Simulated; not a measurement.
# Photoemission of amorphous SiCO, part 2 of 3

Wanted: XPS lines and valence band of amorphous SiCO, from a random start taken through short hot and cool dynamics.

DFT, LDA, plane-wave PAW, default files, scalar-relativistic.

So far. Step 5 (Dynamics at 300 K): Beyond half the shortest lattice vector, 4.2 Å, g(r) counts periodic images.

## 7. Valence states

The base run gives the projected DOS, from which the spectra are built.

Input file input.yaml:

```yaml
crystal:
  lattice:
    - [8.400328157, 0.0, 0.0]
    - [0.0, 8.400328157, 0.0]
    - [0.0, 0.0, 8.400328157]
  atoms:
    - { symbol: Si, position: [0.3704834498, 0.3596664622, 0.2448592702] }
    - { symbol: Si, position: [0.4277987739, 0.999192626, 0.4335797413] }
    - { symbol: Si, position: [0.6239676288, 0.4303253403, 0.7262080883] }
    - { symbol: Si, position: [0.2060984942, 0.0727289048, 0.7776653857] }
    - { symbol: Si, position: [0.8196236305, -0.098004892, 0.258129619] }
    - { symbol: Si, position: [0.0664496373, 0.073348738, 0.5135993724] }
    - { symbol: Si, position: [0.5998035499, 0.4910000244, 0.0208915792] }
    - { symbol: Si, position: [0.9236217929, 0.4858712898, 0.5567659308] }
[... 30 atom lines left out ...]
    - { symbol: C, position: [0.1736040353, 0.5472539313, 0.437715897] }
    - { symbol: C, position: [0.3208036408, 0.2031050203, 0.0936687557] }
    - { symbol: C, position: [0.1987727632, 0.4646437237, 0.3173275347] }
    - { symbol: C, position: [0.1153643091, 0.5874393059, 0.5839723019] }
kpoints:
  mp_grid: { grid: [2, 2, 2] }
scf:
  occupations: { method: fermi_dirac, width: 0.03 }
  n_extra_bands: 29
hamiltonian:
  xc: lda
  pseudopotentials: { kind: paw }
output:
  forces: true
  efg: { contact_densities: true }
  dos:
    projected:
      site_lists:
        Si: [0, 1, 2, 3, 4, 5, 6, 7, 8, 9, 10, 11, 12, 13]
        O: [14, 15, 16, 17, 18, 19, 20, 21, 22, 23, 24, 25, 26, 27]
        C: [28, 29, 30, 31, 32, 33, 34, 35, 36, 37, 38, 39, 40, 41]
    de: 0.05
    e_range: [-30, 12]
    method: { smearing: { sigma: 0.15, scheme: gaussian } }
```

Run with:

```console
dft run input.yaml --threads 8 --pin off --max-ram 40960MiB --backend cuda --events-out ev --progress --plain --runs-dir out
```

It took 3.3 s on 1 × NVIDIA GB200 with 8 threads of Arm Neoverse V2, shared host; peak memory 1.4 GiB; 10 s of CPU time.

A gap read on the k-mesh alone can miss the band edges.

This step gave:

```
gap on the k-mesh                              : 0.07647 eV
zero of energy                                 : valence-band maximum
share of occupied states in no projected shell : 0.0112 of the occupied states in the window
```

The DOS has structure finer than the step of the table below, so its rows give means over 2 eV, whole bins alone (the curve runs from -25.6 to 5.07 eV). Peaks (eV: height): total -7.4: 20.7, -6.9: 20.8, -4.6: 23.7, -3.9: 20.4; O 2p -7.4: 10.4, -5.9: 9.52, -4.6: 14.8, -2.3: 5.77; C 2p -6.8: 5.70, -6.1: 5.71, -3.0: 5.44, 0.1: 5.12; Si 3p -2.4: 4.29, -1.6: 3.83, 2.6: 4.25, 4.5: 6.38; Si 3s -11.1: 2.23, -9.7: 1.98, 4.4: 2.00, 5.0: 2.02.

The DOS by E, zero at the valence-band maximum; means over each step; values in states/eV/cell:

```
E (eV)  total    O 2p   C 2p   Si 3p   Si 3s    C 2s    O 2s
   -24   1.83   0.109  0.174  0.0655  0.0397   0.377    1.05
   -22   6.44   0.274  0.879   0.326   0.180   0.760    3.97
   -20   5.73   0.106  0.229   0.779   0.488  0.0236    4.07
   -18      0       0      0       0       0       0       0
   -16   1.57  0.0724  0.232   0.164   0.118   0.925  0.0414
   -14   3.79   0.890  0.596   0.315   0.414    1.36   0.176
   -12   5.55    1.44  0.825   0.673    1.10    1.26   0.203
   -10   8.00    2.41   1.87   0.940    1.55   0.866   0.294
    -8   14.0    6.14   3.53    2.02   0.934   0.656   0.607
    -6   17.0    8.35   4.21    2.47   0.864   0.474   0.446
    -4   18.1    9.86   3.85    2.59   0.745   0.514   0.236
    -2   12.2    3.78   3.92    3.40   0.482   0.250  0.0997
     0   6.40    1.08   3.20    1.45   0.258   0.119  0.0495
     2   9.16    1.20   3.00    2.82   0.704   0.335   0.273
     4   12.8   0.808   2.29    4.68    1.54   0.796   0.404
```

Simulated valence spectra by photon energy, shown to 13 eV, since a deeper line would dwarf them at some energies; the 100 % can be that line's tail at the edge; this run's widths, added to any smearing of the DOS itself: Gaussian 0.2 eV, Lorentzian 0.05 eV. The intensity by binding energy, zero at the valence-band maximum; values in % of the maximum within 13 eV:

```
binding energy (eV)  21.2 eV  150 eV  900 eV  1486.7 eV  5414.7 eV
                 -1    0.317   0.239   0.270      0.242      0.192
                  0     19.1    9.80    11.0       9.78       7.65
                  1     42.1    30.0    31.8       27.5       20.7
                  2     34.6    27.2    27.6       23.4       16.8
                  3     62.3    49.1    52.3       45.5       34.3
                  4     82.9    80.0    73.4       63.6       50.0
                  5     82.1    81.0    73.7       63.5       48.9
                  6     87.9    76.6    79.5       71.1       57.3
                  7     83.9    78.1    92.4       85.0       69.3
                  8     51.0    49.0    62.9       59.1       50.6
                  9     26.6    28.1    51.8       53.3       52.4
                 10     30.9    34.6    70.8       74.9       77.5
                 11     36.5    45.6    89.7       93.4       93.3
                 12        -    19.1    40.6       42.6       42.5
```

Maxima picked by a test of local sharpness, so broad peaks and shoulders can be missing; peaks within 0.45 eV of a curve's cut are left out. Valence peaks, by row, the first 40 of 68 rows:

```
photon energy (eV)  binding energy (eV)  height (% of the maximum within 13 eV)  main shell  its share (%)
              21.2                9.759                                   38.64        C 2p          46.91
              21.2                8.409                                   46.72        O 2p          48.59
              21.2                7.409                                   87.38        O 2p          59.95
              21.2                6.909                                   87.17        O 2p          55.74
              21.2                6.009                                   88.46        O 2p          55.14
              21.2                4.609                                     100        O 2p          73.28
              21.2                3.959                                   84.03        O 2p          67.29
              21.2                3.259                                   70.64        O 2p          49.98
              21.2                2.359                                   60.83        C 2p          50.22
              21.2                1.209                                   51.76        C 2p          60.93
              21.2                0.709                                      40        C 2p          69.96
              21.2                0.109                                   25.77        C 2p          79.33
               150                22.46                                     111        O 2s          82.24
               150                21.66                                    96.6        O 2s          84.57
               150                20.46                                   121.4        O 2s          91.14
               150                19.71                                    45.2        O 2s          93.17
               150                11.06                                   48.38        O 2p          47.45
               150                9.759                                   42.81        O 2p          42.25
               150                8.459                                   44.99        O 2p          54.67
               150                7.409                                   84.88        O 2p          67.22
               150                6.909                                   79.84        O 2p          66.29
               150                6.059                                   77.09        O 2p          68.39
               150                4.609                                     100        O 2p          79.82
               150                3.959                                   80.77        O 2p          76.25
               150                3.259                                   57.52        O 2p          66.86
               150                2.359                                   50.33        O 2p           61.2
               900                23.66                                   140.5        O 2s          87.24
               900                23.11                                   143.6        O 2s          85.03
               900                22.46                                   391.5        O 2s          89.24
               900                21.66                                   339.3        O 2s           92.2
               900                20.46                                   460.7        O 2s          91.94
               900                19.71                                   168.7        O 2s          95.59
               900                12.81                                   93.81        C 2s          43.55
               900                11.06                                   95.84       Si 3s          39.45
               900                9.759                                   86.27       Si 3s          41.68
               900                7.409                                     100        O 2s          41.29
               900                6.959                                   93.09        O 2s          36.69
               900                6.159                                   81.91        O 2p          26.88
               900                4.609                                   85.02        O 2p           40.7
               900                3.959                                   74.51        O 2p          35.84
```

The intensity has structure finer than the step of the table below, so its rows give means over 1 eV, whole bins alone (the curve runs from -25.6 to 1.47 eV). Peaks (eV: height): Si K-beta -20.4: 33.7, -2.6: 99.9; Si K-beta, E along x -20.4: 60.3, -7.3: 79.8, -2.9: 99.4; Si K-beta, E along y -21.7: 18.1, -2.4: 123; Si K-beta, E along z -20.4: 26.1, -12.7: 36.8, -1.4: 88.5; Si L2,3 -20.5: 75.2, -12.8: 87.0, -11.0: 98.2, -9.7: 96.7.

Shapes are the site's partial DOS without matrix elements, which overweights lines from ligand s bands. Table of intensity by emission energy less the core level's binding energy, zero at the valence-band maximum; means over each step; 7 of 13 lines; values in % of the unpolarised maximum:

```csv
emission energy less the core level's binding energy (eV),Si K-beta,"Si K-beta, E along x","Si K-beta, E along y","Si K-beta, E along z","Si L2,3",O K,"O K, E along x"
-25,0.661,0.699,0.551,0.734,0.0213,0.0792,0.0893
-24,2.18,2.27,1.55,2.72,0.677,0.766,1.14
-23,6.87,6.53,5.05,9.02,8.49,1.92,1.44
-22,11.7,7.21,13.6,14.1,12.1,2.81,4.41
-21,17.6,25.8,11.1,16.1,25.2,1.53,1.66
-20,22.8,37.9,14.8,15.6,27.0,0.888,0.589
-19,4.91,7.07,4.76,2.90,0.646,0.184,0.177
-18,1.55,1.99,1.30,1.36,0.0533,0.147,0.153
-17,1.53,1.86,1.20,1.54,0.0637,0.198,0.198
-16,4.67,6.69,2.80,4.51,5.12,1.06,0.647
-15,10.3,10.3,6.32,14.3,13.6,1.29,1.01
-14,8.87,7.38,6.88,12.3,18.4,7.07,7.25
-13,20.4,14.0,17.1,30.0,59.5,11.7,16.3
-12,16.1,13.6,13.5,21.1,38.2,8.87,10.6
-11,20.9,17.5,18.1,27.1,70.8,18.6,17.1
-10,30.0,27.5,29.9,32.7,92.3,20.9,31.0
-9,39.4,35.7,39.5,43.0,63.3,23.2,30.8
-8,56.9,63.5,57.8,49.4,48.1,47.5,55.2
-7,69.6,78.2,70.3,60.3,42.6,68.3,69.5
-6,70.3,67.2,80.4,63.1,48.1,65.8,65.5
-5,68.9,62.7,82.6,61.5,42.2,81.9,68.6
-4,72.2,62.8,89.6,64.2,41.6,79.5,59.9
-3,90.5,89.7,104,77.7,31.6,44.0,39.1
-2,87.7,78.0,104,81.2,22.6,29.9,32.6
-1,70.1,58.5,78.7,73.1,21.8,21.1,20.3
0,24.2,19.4,28.0,25.2,5.90,5.06,3.99
```

Sums over each group's atoms; left-over states aren't shared out by site. Site centres, by row:

```
group  element  shell  occupied states  centre of occupied part (eV)  centre up to the window's top (eV)
   Si       Si     3s            14.13                        -9.617                              -6.248
   Si       Si     3p            29.15                        -6.682                              -3.046
    O        O     2s            22.44                         -18.9                              -17.55
    O        O     2p            68.38                        -6.201                              -5.629
    C        C     2s            15.04                        -12.54                              -10.25
    C        C     2p            44.08                        -6.603                              -4.447
```

Window up to 5.1 eV. Shell moments, by row:

```csv
element,shell,occupied states an atom,centre of occupied part (eV),rms width of occupied part (eV),centre up to the window's top (eV),rms width up to the window's top (eV)
C,2s,1.075,-12.54,5.667,-10.25,7.701
C,2p,3.148,-6.603,5.139,-4.447,5.954
O,2s,1.603,-18.9,5.554,-17.55,7.567
O,2p,4.885,-6.201,3.481,-5.629,4.017
Si,3s,1.01,-9.617,5.172,-6.248,7.275
Si,3p,2.082,-6.682,5.431,-3.046,6.49
```

Shapes are the site's partial DOS without matrix elements, which overweights lines from ligand s bands. Emission peaks, by row, the first 40 of 104 rows:

```
                line  energy (eV)  height (%)
           Si K-beta       -20.46       33.72
           Si K-beta       -12.76       24.58
           Si K-beta       -9.659       35.87
           Si K-beta       -6.859       71.08
           Si K-beta       -6.209       73.24
           Si K-beta       -4.059       73.08
           Si K-beta       -2.559         100
           Si K-beta       -1.509       86.38
Si K-beta, E along x       -20.46       60.37
Si K-beta, E along x       -11.01       19.14
Si K-beta, E along x       -9.659       33.37
Si K-beta, E along x       -7.309       79.81
Si K-beta, E along x       -4.609       63.73
Si K-beta, E along x       -4.009       62.38
Si K-beta, E along x       -2.909       99.48
Si K-beta, E along x       -1.559       76.49
Si K-beta, E along y       -21.71       18.11
Si K-beta, E along y       -19.76        16.5
Si K-beta, E along y       -12.76        20.2
Si K-beta, E along y       -9.759       34.86
Si K-beta, E along y       -6.159       86.54
Si K-beta, E along y       -4.109       92.13
Si K-beta, E along y       -2.459       123.6
Si K-beta, E along y       -1.609       95.05
Si K-beta, E along z       -20.46       26.29
Si K-beta, E along z       -12.76       36.93
Si K-beta, E along z       -11.01       32.01
Si K-beta, E along z       -6.909       62.49
Si K-beta, E along z       -5.909       64.53
Si K-beta, E along z       -4.009       64.99
Si K-beta, E along z       -2.609       86.35
Si K-beta, E along z       -1.409       88.47
             Si L2,3       -20.51          76
             Si L2,3       -12.81       88.31
             Si L2,3       -11.06         100
             Si L2,3       -10.31       95.53
             Si L2,3       -9.759       97.21
             Si L2,3       -8.509       59.78
             Si L2,3       -5.809       53.24
             Si L2,3       -4.009       50.42
```

The broadened DOS, unweighted empty DOS by E, zero at the valence-band maximum; read off at these points:

E (eV), broadened DOS, unweighted empty DOS (states/eV/cell) and a bar:
```
    -0.93        0.0 
    -0.63        0.0 
    -0.43        0.2 
    -0.13        1.9 ####
    -0.03        3.1 ######
     0.07        4.3 ########
     0.27        5.5 ###########
     0.37        5.4 ###########
     0.57        4.9 ##########
     0.87        4.3 ########
     1.17        4.3 ########
     1.37        5.5 ###########
     1.67        9.1 ##################
     1.87       10.7 #####################
     2.17       10.9 #####################
     2.37       11.0 ######################
     2.57       11.4 ######################
     2.67       11.4 ######################
     2.97       10.8 #####################
     3.17       10.3 ####################
     3.47        9.9 ###################
     3.67       10.8 #####################
     3.97       12.9 #########################
     4.17       14.3 ############################
     4.47       15.3 ##############################
```

The spectra weight each projected shell by its atomic cross section (Dirac–Hartree–Slater) and angular factor, for linear light with the analyser at 0° from the polarisation. Broadening, on top of any smearing of the DOS itself: a Gaussian of 0.2 eV and a Lorentzian of 0.05 eV plus 0 times the binding energy (full widths), Fermi edge at 20 K. Curves are cut 10 eV under the photon energy, above any shell that the free atom's threshold puts out of reach, or at the lower edge of the window: 11.2 eV at 21.2 eV, 25.7 eV at 150 eV, 25.7 eV at 900 eV, 25.7 eV at 1486.7 eV and 25.7 eV at 5414.7 eV. Dipole terms alone, which is rough above 3 keV; no background, satellites or final-state effects.

Share of each shell in the spectrum's area (%), by photon energy:

```
shell  21.2 eV  150 eV  900 eV  1486.7 eV  5414.7 eV
 C 2s      1.8    10.2    13.0       12.6       10.5
 C 2p     42.4     6.4     1.0        0.5        0.1
 O 2s      0.0    27.0    53.7       56.3       56.1
 O 2p     54.0    44.7    10.1        5.8        1.2
Si 3s      0.7     4.7    15.9       20.2       30.6
Si 3p      1.1     7.0     6.2        4.6        1.5
```

The largest force component on a free atom is 0.029 eV/Å, so the atoms are at rest for these settings too.

(Continued in part 3 of 3.)

[Logs are printed without paths, hosts, clocks, repeated set-up lines and the standing remarks that a program may print on its own settings, such as how far it seeks lower states.]

[Hosts, paths, dates, database ids (printed as entryN), source tags and the programs' standing remarks are cut or masked in the printed files.]

[Maps of the electrostatic potential energy from the program leave out the sawtooth potential of an applied field or a dipole correction, so their vacuum need not be flat; work functions include it.]
